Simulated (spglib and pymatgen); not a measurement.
Dy₆MnBi₂: hexagonal, a = 8.2381 Å, b = 8.2381 Å, c = 4.4034 Å, α = 90.00°, β = 90.00°, γ = 120.00°.

Give the spacings of the planes (322) and (3 0 -2) and the angle between them.

d(322) = 1.314 Å, d(3 0 -2) = 1.616 Å, angle between normals 86.4°; both lie in the zone [-2 6 -3].

Give the spacings of the planes (-1 -1 2) and (-2 1 1) and the angle between them.

d(-1 -1 2) = 1.942 Å, d(-2 1 1) = 3.008 Å, angle between normals 39.2°; both lie in the zone [-1 -1 -1].

Compute d for (001) and (3 0 -1) and their interplanar angle.

d(001) = 4.403 Å, d(3 0 -1) = 2.092 Å, angle between normals 118.4°; both lie in the zone [010].

Structure: Materials Project mp-1207016, relaxed with DFT. (spglib and pymatgen; tolerance 0.01 Å.)
